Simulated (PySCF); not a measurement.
Gas-phase reaction: 3 HSiNH2 = trisilylamine + 2 N

Computed with PySCF and rigid-rotor harmonic-oscillator thermochemistry at 1 bar. † marks an energy on the PBE0/def2-TZVP geometry and frequencies; other levels use their own. CCSD(T) freezes the core. 6-31G* has spherical d functions here. Open shells (unrestricted): N (multiplicity 4); the rest are closed-shell singlets. B3LYP is the form with VWN-RPA correlation. HSiNH2: computed as isolated molecules; such fragments, hydroxides, amides, oligomers or adducts are transient or little studied in the gas. CCSD(T) isn't extrapolated to the basis-set limit. The harmonic model lacks anharmonicity and excited electronic states, which grow with temperature; levels with a mode under 35 cm⁻¹ are left out. Internal rotation in HSiNH2, trisilylamine is treated as a harmonic vibration of one conformer, which makes the entropy rough.

```csv
level,"ΔE electronic, kJ","ΔH°(298 K), kJ","ΔS°(298 K), J/K","ΔG°(800 K), kJ"
B3LYP/6-31G*,584,542,-61,583
B3LYP/def2-TZVP†,619,574,-63,616
CCSD(T)/def2-SVP†,470,424,-63,467
M06-2X/def2-TZVP†,578,533,-63,575
PBE/def2-SVP,700,657,-54,692
PBE/def2-TZVP†,696,651,-63,693
PBE0/def2-SVP†,594,549,-63,591
r2SCAN/def2-TZVP†,531,486,-63,528
LDA/def2-TZVP†,808,763,-63,805
ωB97M-V/def2-TZVP†,602,557,-63,599
```
ΔH° is lowest at CCSD(T)/def2-SVP† and highest at LDA/def2-TZVP†. No reference value is set beside these.
